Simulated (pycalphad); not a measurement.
**Phase fractions of Al-4.41Zn-2.55Sn (at.%)**

CALPHAD calculation (pycalphad, COST 507 light-alloy database (1999)), 1 atm. The database dates from 1999; later assessments differ in places, in temperatures and in the compounds included. Amounts are mole fractions of atoms.

```json
[
 {"T (K)": "920", "LIQUID": "1.000", "FCC_A1": "-", "BCT_A5": "-", "HCP_ZN": "-"},
 {"T (K)": "880", "LIQUID": "0.423", "FCC_A1": "0.577", "BCT_A5": "-", "HCP_ZN": "-"},
 {"T (K)": "840", "LIQUID": "0.136", "FCC_A1": "0.864", "BCT_A5": "-", "HCP_ZN": "-"},
 {"T (K)": "800", "LIQUID": "0.062", "FCC_A1": "0.938", "BCT_A5": "-", "HCP_ZN": "-"},
 {"T (K)": "760", "LIQUID": "0.045", "FCC_A1": "0.955", "BCT_A5": "-", "HCP_ZN": "-"},
 {"T (K)": "720", "LIQUID": "0.038", "FCC_A1": "0.962", "BCT_A5": "-", "HCP_ZN": "-"},
 {"T (K)": "680", "LIQUID": "0.035", "FCC_A1": "0.965", "BCT_A5": "-", "HCP_ZN": "-"},
 {"T (K)": "640", "LIQUID": "0.033", "FCC_A1": "0.967", "BCT_A5": "-", "HCP_ZN": "-"},
 {"T (K)": "600", "LIQUID": "0.031", "FCC_A1": "0.969", "BCT_A5": "-", "HCP_ZN": "-"},
 {"T (K)": "560", "LIQUID": "0.030", "FCC_A1": "0.970", "BCT_A5": "-", "HCP_ZN": "-"},
 {"T (K)": "520", "LIQUID": "0.030", "FCC_A1": "0.970", "BCT_A5": "-", "HCP_ZN": "-"},
 {"T (K)": "480", "LIQUID": "0.029", "FCC_A1": "0.971", "BCT_A5": "-", "HCP_ZN": "-"},
 {"T (K)": "440", "LIQUID": "-", "FCC_A1": "0.970", "BCT_A5": "0.026", "HCP_ZN": "0.004"},
 {"T (K)": "400", "LIQUID": "-", "FCC_A1": "0.955", "BCT_A5": "0.026", "HCP_ZN": "0.019"},
 {"T (K)": "360", "LIQUID": "-", "FCC_A1": "0.945", "BCT_A5": "0.026", "HCP_ZN": "0.030"}
]
```

FCC_A1 is fcc; HCP_ZN is hcp (Zn); BCT_A5 is bct (Sn).
